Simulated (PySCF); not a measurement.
C3H4O2. Atoms are numbered in the order given.

```xyz
9

O     -0.8888    -1.2670     0.0000
C      0.3442    -1.2368     0.0000
C      1.1070    -0.0093     0.0000
C      0.4309     1.1791     0.0000
O     -0.8766     1.2838     0.0000
H      0.9086    -2.1964     0.0000
H      2.1974    -0.0275     0.0000
H      0.9520     2.1457     0.0000
H     -1.2276     0.3459     0.0000
```
Charge 0, spin multiplicity 1.

Geometry: ωB97X-D3(BJ)/def2-SVP. The values are those of a single conformer.

Level of theory: PBE/pcSseg-1 in PySCF.

GIAO shieldings, no solvent; atoms alike by connectivity are averaged. δ = σ(ref) − σ: ¹⁷O against H2O (σ = 334.3 ppm); ¹³C against TMS (σ = 182.0 ppm); ¹H against TMS (σ = 31.49 ppm), references at their B3LYP-D3(BJ)/def2-TZVP geometries, non-relativistic.

Computed chemical shifts:
```
nucleus  atoms  count  δ (ppm)
-------  -----  -----  -------
¹⁷O         O1      1    520.9
¹⁷O         O5      1    203.5
¹³C         C2      1    194.7
¹³C         C4      1    174.7
¹³C         C3      1    110.0
¹H          H9      1    14.97
¹H          H6      1     9.68
¹H          H8      1     7.59
¹H          H7      1     5.66
```
